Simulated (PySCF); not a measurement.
Gas-phase reaction: 3 H3SiNH2 + N ⇌ 2 SiH2(NH2)2 + SiH3

Method: PySCF energies (xtb for GFN2) plus ideal-gas RRHO corrections (1 bar). † marks an energy on the PBE0/def2-TZVP geometry and frequencies; other levels use their own. 6-31G* has spherical d functions here. Open shells (unrestricted): N (multiplicity 4), SiH3 (multiplicity 2); the rest are closed-shell singlets. GFN2 has no spin-polarisation term. H3SiNH2, SiH2(NH2)2: computed as isolated molecules; such fragments, hydroxides, amides, oligomers or adducts are transient or little studied in the gas.

HF/def2-TZVP† gives ΔH°(298 K) = -196 kJ.

Q: What do GFN2-xTB, ωB97X-V/def2-TZVP†, HF/6-31G* give?

A: GFN2-xTB: -683 kJ; ωB97X-V/def2-TZVP†: -431 kJ; HF/6-31G*: -164 kJ. For scale, ΔH°(298 K) is -196 kJ at this level, -434 kJ at ωB97M-V/def2-TZVP†, and runs from -683 to -164 kJ over the 20 levels computed.
